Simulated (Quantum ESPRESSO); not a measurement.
## Habitual settings against a tight run: HfO₂ (P4_2/mnm, 6 atoms in the cell)

Self-consistent single point.

```xyz
6
Lattice="4.8520 0.0000 0.0000 0.0000 4.8520 0.0000 0.0000 0.0000 3.2311" Properties=species:S:1:pos:R:3 pbc="T T T"
Hf     0.0000     0.0000     0.0000
Hf     2.4260     2.4260     1.6155
O      0.9460     3.9061     1.6155
O      3.9061     0.9460     1.6155
O      3.3720     3.3720     0.0000
O      1.4801     1.4801     0.0000
```

Level of theory: PBEsol, GBRV 1.5 ultrasoft (PBESOL) pseudopotentials (plane waves; Quantum ESPRESSO 7.5).

Base settings: ecutwfc = 40 Ry; ecutrho = 320 Ry; occupations = smearing; smearing = gaussian; degauss = 0.0036749 Ry; potentials = {Hf: hf_pbesol_v1.uspp.F.UPF, O: o_pbesol_v1.2.uspp.F.UPF}; K_POINTS = automatic 6 6 8 0 0 0; conv_thr = 1e-10 Ry; mixing_beta = 0.3.

Tight run (finer mesh or higher cutoff; not a proven limit): ecutwfc: 40 Ry → 56 Ry; ecutrho: 320 Ry → 448 Ry; conv_thr: 1e-10 Ry → 7.3e-11 Ry; K_POINTS: automatic 6 6 8 0 0 0 → automatic 9 9 11 0 0 0. It gave top of the valence band (on the code's own zero) 9.09 eV; gap on the k-point mesh 3.83 eV; pressure -4.97 GPa; largest force (vector length) 0.094 eV/Å.

Quick runs, as changes from the base:
- A: smearing: gaussian → fermi-dirac; degauss: 0.0036749 Ry → 0.036749 Ry; K_POINTS: automatic 6 6 8 0 0 0 → automatic 4 4 4 1 1 1
- B: ecutwfc: 40 Ry → 24 Ry; ecutrho: 320 Ry → 192 Ry; smearing: gaussian → marzari-vanderbilt; degauss: 0.0036749 Ry → 0.019992 Ry; K_POINTS: automatic 6 6 8 0 0 0 → automatic 3 3 3 0 0 0
- C: ecutwfc: 40 Ry → 20 Ry; ecutrho: 320 Ry → 160 Ry; K_POINTS: automatic 6 6 8 0 0 0 → automatic 4 4 4 0 0 0
- D: ecutwfc: 40 Ry → 32 Ry; ecutrho: 320 Ry → 256 Ry; smearing: gaussian → methfessel-paxton; degauss: 0.0036749 Ry → 0.0099958 Ry; pseudopotentials: {Hf: hf_pbesol_v1.uspp.F.UPF, O: o_pbesol_v1.2.uspp.F.UPF} → {Hf: hf_lda_v1.uspp.F.UPF, O: o_lda_v1.2.uspp.F.UPF}; K_POINTS: automatic 6 6 8 0 0 0 → automatic 2 2 2 0 0 0 [LDA (PZ)]
- E: ecutwfc: 40 Ry → 20 Ry; ecutrho: 320 Ry → 160 Ry; conv_thr: 1e-10 Ry → 7.3e-06 Ry; K_POINTS: automatic 6 6 8 0 0 0 → automatic 2 2 2 1 1 1

Energies are extrapolated to zero smearing width, which holds to low order in the width alone (under cold and Methfessel-Paxton smearing the free energy itself is taken).

Dashes: energy of D, another energy zero; pressure of E, not trusted under this conv_thr with d or f elements; gap of E, left out as unsure on this mesh or at this smearing.

Gaps are read on each run's own mesh, which may miss the band edges.

† marks runs with another functional, U, potentials or spin treatment: their distance from the tight run is not a convergence error alone.

The count of work is k-points × plane waves × bands × iterations; it is no time. 

The starting cell comes from a database of computed structures (which also holds hypothetical and non-ambient phases and stackings), without a prior relaxation at this level. Its lattice was rescaled by a random factor within 2.5 % of one. Spin-orbit coupling is off. In the base run, with a pressure of about -5 GPa the cell is away from its equilibrium volume at this level.

| run | energy less tight (meV/atom) | pressure less tight (GPa) | largest miss in a force vector (eV/Å) | gap on the mesh less tight (eV) | count of work / tight |
|---|---|---|---|---|---|
| A | 18.1 | -0.04 | 0.012 | 0.684 | 0.040 |
| B | 678.4 | -40.35 | 0.013 | -0.004 | 0.021 |
| C | 2234.4 | -107.94 | 0.085 | -0.141 | 0.046 |
| D† | – | -8.76 | 0.204 | -0.200 | 0.029 |
| E | 2168.5 | – | 0.322 | – | 0.0015 |

Among the runs at the tight run's level, the energy misses run from 18.1 to 2234.4 meV/atom.
